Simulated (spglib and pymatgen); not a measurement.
K₂ZnCl₄ in Pna2₁

Space group Pna2₁ (No. 33); a = 8.875 Å, b = 12.574 Å, c = 7.159 Å, α = β = γ = 90.00°

```
atom  site  symmetry       x       y       z
----  ----  --------  ------  ------  ------
K       4a         1  0.0173  0.3195  0.2398
K       4a         1  0.1179  0.0713  0.7427
Zn      4a         1  0.2161  0.4246  0.7568
Cl      4a         1  0.3263  0.3512  0.0119
Cl      4a         1  0.1830  0.0911  0.2457
Cl      4a         1  0.0345  0.5740  0.2903
Cl      4a         1  0.1916  0.8371  0.0069
```

Problem. List all atoms of the conventional cell.

Solution. 28 atoms, in fractional coordinates:

| atom | x | y | z |
|---|---|---|---|
| K | 0.0173 | 0.3195 | 0.2398 |
| K | 0.4827 | 0.8195 | 0.7398 |
| K | 0.5173 | 0.1805 | 0.2398 |
| K | 0.9827 | 0.6805 | 0.7398 |
| K | 0.1179 | 0.0713 | 0.7427 |
| K | 0.3821 | 0.5713 | 0.2427 |
| K | 0.6179 | 0.4287 | 0.7427 |
| K | 0.8821 | 0.9287 | 0.2427 |
| Zn | 0.2161 | 0.4246 | 0.7568 |
| Zn | 0.2839 | 0.9246 | 0.2568 |
| Zn | 0.7161 | 0.0754 | 0.7568 |
| Zn | 0.7839 | 0.5754 | 0.2568 |
| Cl | 0.1737 | 0.8512 | 0.5119 |
| Cl | 0.3263 | 0.3512 | 0.0119 |
| Cl | 0.6737 | 0.6488 | 0.5119 |
| Cl | 0.8263 | 0.1488 | 0.0119 |
| Cl | 0.1830 | 0.0911 | 0.2457 |
| Cl | 0.3170 | 0.5911 | 0.7457 |
| Cl | 0.6830 | 0.4089 | 0.2457 |
| Cl | 0.8170 | 0.9089 | 0.7457 |
| Cl | 0.0345 | 0.5740 | 0.2903 |
| Cl | 0.4655 | 0.0740 | 0.7903 |
| Cl | 0.5345 | 0.9260 | 0.2903 |
| Cl | 0.9655 | 0.4260 | 0.7903 |
| Cl | 0.1916 | 0.8371 | 0.0069 |
| Cl | 0.3084 | 0.3371 | 0.5069 |
| Cl | 0.6916 | 0.6629 | 0.0069 |
| Cl | 0.8084 | 0.1629 | 0.5069 |

The structure is the DFT-relaxed one (GGA, GGA+U or r2SCAN) of Materials Project entry mp-618177. (spglib and pymatgen; tolerance 0.01 Å.)
